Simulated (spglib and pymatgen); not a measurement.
# Rb2CuP4H8O16: a form to analyse

An unreduced description of a crystal follows.

```yaml
crystal:
  lattice:
    - [-6.81818, 5.42635, 1.88384]
    - [5.02878, -0.11248, -6.11889]
    - [-6.26497, 1.07442, -8.69487]
  atoms:
    - { symbol: Cu, position: [0.98458, 0.82984, 0.17050] }
    - { symbol: H, position: [0.91678, 0.38364, 0.36460] }
    - { symbol: H, position: [0.19108, 0.26114, 0.85300] }
    - { symbol: H, position: [0.19438, 0.42984, 0.40630] }
    - { symbol: H, position: [0.77478, 0.22984, 0.93470] }
    - { symbol: H, position: [0.20438, 0.01774, 0.71160] }
    - { symbol: H, position: [0.77808, 0.39854, 0.48800] }
    - { symbol: H, position: [0.76478, 0.64194, 0.62940] }
    - { symbol: H, position: [0.05238, 0.27604, 0.97640] }
    - { symbol: O, position: [0.27398, 0.52884, 0.45320] }
    - { symbol: O, position: [0.72208, 0.41044, 0.67540] }
    - { symbol: O, position: [0.89438, 0.35694, 0.00420] }
    - { symbol: O, position: [0.81978, 0.41014, 0.38680] }
    - { symbol: O, position: [0.90588, 0.66354, 0.05620] }
    - { symbol: O, position: [0.59018, 0.54844, 0.33330] }
    - { symbol: O, position: [0.81888, 0.82114, 0.59050] }
    - { symbol: O, position: [0.32718, 0.84044, 0.89580] }
    - { symbol: O, position: [0.06328, 0.99614, 0.28480] }
    - { symbol: O, position: [0.14938, 0.24954, 0.95420] }
    - { symbol: O, position: [0.64198, 0.81924, 0.44520] }
    - { symbol: O, position: [0.69518, 0.13084, 0.88780] }
    - { symbol: O, position: [0.24708, 0.24924, 0.66560] }
    - { symbol: O, position: [0.37898, 0.11124, 0.00770] }
    - { symbol: O, position: [0.15028, 0.83854, 0.75050] }
    - { symbol: O, position: [0.07478, 0.30274, 0.33680] }
    - { symbol: P, position: [0.43118, 0.51554, 0.47710] }
    - { symbol: P, position: [0.91538, 0.99714, 0.40690] }
    - { symbol: P, position: [0.53798, 0.14414, 0.86390] }
    - { symbol: P, position: [0.05378, 0.66254, 0.93410] }
    - { symbol: Rb, position: [0.59668, 0.66364, 0.94880] }
    - { symbol: Rb, position: [0.37248, 0.99604, 0.39220] }
```

Task: Find the space group, the conventional cell and the occupied Wyckoff positions.

Result: Triclinic, point group -1, Pearson symbol aP31; the primitive cell holds 31 atoms. Sites, in one of the equivalent choices of origin:

Space group P-1 (No. 2); a = 7.027 Å, b = 7.609 Å, c = 7.921 Å, α = 84.99°, β = 72.95°, γ = 85.31°

```csv
atom,site,symmetry,x,y,z
Rb,2i,1,0.3904,0.2783,0.2217
Cu,1c,-1,0.0000,0.5000,0.0000
H,2i,1,0.5544,0.2642,0.6098
H,2i,1,0.2391,0.9589,0.0319
H,2i,1,0.1263,0.6941,0.6216
H,2i,1,0.8890,0.1825,0.2248
P,2i,1,0.2468,0.1934,0.7609
P,2i,1,0.1672,0.7364,0.2365
O,2i,1,0.2316,0.3372,0.8870
O,2i,1,0.4279,0.2173,0.5904
O,2i,1,0.2424,0.0049,0.8431
O,2i,1,0.0679,0.2253,0.6680
O,2i,1,0.1930,0.6143,0.0876
O,2i,1,0.2565,0.6663,0.3827
O,2i,1,0.2543,0.9200,0.1570
O,2i,1,0.9485,0.2837,0.2549
```

Structure: Materials Project mp-1196858, relaxed with DFT. Analysis: spglib and pymatgen, 0.01 Å.
